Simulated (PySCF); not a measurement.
Precursor series Mo Cl-CH3. All species are isolated molecules in the gas phase. One relaxed conformer stands for each flexible species; it need not be the lowest.

These are B3LYP-D3(BJ)/def2-TZVP // PBE-D3(BJ)/def2-SVP in PySCF values and carry that method's errors. All candidates: neutral, multiplicity 1. B3LYP has the VWN-RPA correlation part, as in Gaussian. 

| Item | Value |
|---|---|
| HOMO | -7.19 eV |
| HOMO–LUMO gap | 3.01 eV |
| LUMO | -4.18 eV |

Q: Name which member has these values.
A) [Mo(Cl)2(CH3)4]
B) [Mo(CH3)6]
C) [Mo(Cl)(CH3)5]
D) [Mo(Cl)5(CH3)]

A: A, [Mo(Cl)2(CH3)4]. The others give [Mo(Cl)5(CH3)]: -7.91 eV, 2.39 eV, -5.52 eV; [Mo(Cl)(CH3)5]: -7.35 eV, 4.15 eV, -3.20 eV; [Mo(CH3)6]: -6.81 eV, 4.46 eV, -2.35 eV
